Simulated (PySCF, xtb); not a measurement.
Te(Cl)(SeH) (ClHSeTe), SMILES [SeH][Te]Cl.

Coordinates come from a PBE0-D3(BJ)/def2-SVP optimisation. The def2 effective core potentials stand for the cores of Te; spin–orbit coupling is left out. One conformer was computed; it need not be the lowest.

Calculation: C-PCM-B3LYP/def2-SVP (PySCF).

The values are the electrostatic part of the solvation free energy, E(continuum) − E(gas) at the gas-phase geometry, in a cavity of scaled van der Waals radii (PySCF's table); cavitation and dispersion terms are not included. In vacuum the orbital gap is 3.70 eV. The dipole moment in vacuum is 2.17 D.

```
solvent              ε  ΔG(elec) (kcal/mol)  dipole (D)  gap (eV)
---------------  -----  -------------------  ----------  --------
water            78.36                 -3.5        3.07      3.74
methanol         32.61                 -3.4        3.05      3.73
tetrahydrofuran   7.43                 -3.0        2.92      3.73
```

For comparison, GFN2-xTB/ALPB(water) (xtb, at the GFN2-xTB geometry, all terms of that model) gives -2.3 kcal/mol.
